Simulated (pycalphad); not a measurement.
Computed with pycalphad from the COST 507 light-alloy database (1999), at 1 atm. These are 1990s assessments: newer ones move some temperatures and phases. Phase fractions are per mole of atoms.

Task: Give the equilibrium state of Al-1.07Zn-0.29Sn (at.%) at 547 °C.

Result: fcc, fraction 0.998, with 1.1 Zn, 0.16 Sn at.%; liquid, fraction 0.002, with 4.1 Zn, 53.0 Sn at.%.

Task: Give the equilibrium state of Al-1.07Zn-0.29Sn (at.%) at 107 °C.

Result: fcc, fraction 0.997, with 1.1 Zn, <0.01 Sn at.%; bct (Sn), fraction 0.003, with 0.19 Zn, 99.66 Sn at.%.
